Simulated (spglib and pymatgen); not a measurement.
Pr₃Se₃N structure problem

The cell below is in an arbitrary setting: basis, origin, orientation and order of atoms are not standard.

```yaml
crystal:
  lattice:
    - [-8.56439, 7.33421, 6.32300]
    - [2.05671, 13.53026, 13.52213]
    - [-0.61440, 2.25740, -3.45061]
  atoms:
    - { symbol: N, position: [0.64509, 0.15580, 0.02545] }
    - { symbol: N, position: [0.05093, 0.24996, 0.11961] }
    - { symbol: N, position: [0.13871, 0.74996, 0.11961] }
    - { symbol: N, position: [0.73287, 0.65580, 0.02545] }
    - { symbol: Pr, position: [0.33437, 0.58417, 0.95382] }
    - { symbol: Pr, position: [0.77904, 0.10540, 0.47505] }
    - { symbol: Pr, position: [0.96800, 0.58887, 0.95852] }
    - { symbol: Pr, position: [0.59695, 0.82159, 0.19124] }
    - { symbol: Pr, position: [0.00476, 0.80036, 0.67001] }
    - { symbol: Pr, position: [0.23998, 0.81689, 0.18654] }
    - { symbol: Pr, position: [0.81580, 0.31689, 0.18654] }
    - { symbol: Pr, position: [0.69972, 0.60540, 0.47505] }
    - { symbol: Pr, position: [0.54382, 0.08887, 0.95852] }
    - { symbol: Pr, position: [0.44943, 0.32159, 0.19124] }
    - { symbol: Pr, position: [0.18685, 0.08417, 0.95382] }
    - { symbol: Pr, position: [0.08408, 0.30036, 0.67001] }
    - { symbol: Se, position: [0.02245, 0.45527, 0.32492] }
    - { symbol: Se, position: [0.42639, 0.64570, 0.51535] }
    - { symbol: Se, position: [0.97177, 0.14570, 0.51535] }
    - { symbol: Se, position: [0.02723, 0.95049, 0.82014] }
    - { symbol: Se, position: [0.76135, 0.45049, 0.82014] }
    - { symbol: Se, position: [0.35741, 0.26006, 0.62971] }
    - { symbol: Se, position: [0.41012, 0.84503, 0.71468] }
    - { symbol: Se, position: [0.81203, 0.76006, 0.62971] }
    - { symbol: Se, position: [0.19442, 0.56073, 0.43038] }
    - { symbol: Se, position: [0.75657, 0.95527, 0.32492] }
    - { symbol: Se, position: [0.37368, 0.06073, 0.43038] }
    - { symbol: Se, position: [0.58938, 0.34503, 0.71468] }
```

Reduce this cell to its standard setting and name the space group.

Orthorhombic, point group mmm, Pearson symbol oP28; the primitive cell holds 28 atoms. Sites, in one of the equivalent choices of origin:

Space group Pnma (No. 62); a = 12.927 Å, b = 4.169 Å, c = 13.625 Å, α = 90.00°, β = 90.00°, γ = 90.00°

```
atom  site  symmetry       x       y       z
----  ----  --------  ------  ------  ------
Pr      4c       .m.  0.2121  0.2500  0.3640
Pr      4c       .m.  0.0738  0.2500  0.1313
Pr      4c       .m.  0.0397  0.2500  0.6525
Se      4c       .m.  0.2273  0.7500  0.1928
Se      4c       .m.  0.0896  0.2500  0.8921
Se      4c       .m.  0.1329  0.7500  0.4976
N       4c       .m.  0.0439  0.2500  0.2971
```

Coordinates from mp-1209746 of the Materials Project (computed, not measured). (spglib and pymatgen; tolerance 0.01 Å.)
